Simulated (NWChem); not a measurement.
Species: C2H2BF; SMILES C#CBF

```xyz
6

B     -0.5367    -0.6995     0.0000
C     -0.0891     0.7600     0.0000
C      0.2184     1.9381     0.0000
H      0.4971     2.9775     0.0000
F      0.3666    -1.6631     0.0000
H     -1.7025    -1.0135     0.0000
```
Atoms are numbered in this order, from 1.

Results from NWChem. STO-3G and 3-21G are far too small for this property and stand as cheap habits. Coordinates come from a PBE0/def2-SVP optimisation. GIAO values for the isolated, static molecule; σ is the absolute isotropic shielding, δ = σ(reference) − σ with the isolated reference molecule computed at the same levels (11B: boron trifluoride, 13C: tetramethylsilane, 19F: trichlorofluoromethane, 1H: tetramethylsilane).

Task: What does the run give for Hartree-Fock/STO-3G? Quantities: δ B1 (ppm); δ C2 (ppm); δ C3 (ppm); δ H4 (ppm); δ F5 (ppm); δ H6 (ppm).

Result: 
```
Property    Result
----------  ------
δ B1 (ppm)    29.1
δ C2 (ppm)    65.1
δ C3 (ppm)   106.8
δ H4 (ppm)    4.40
δ F5 (ppm)    84.9
δ H6 (ppm)    5.01
```
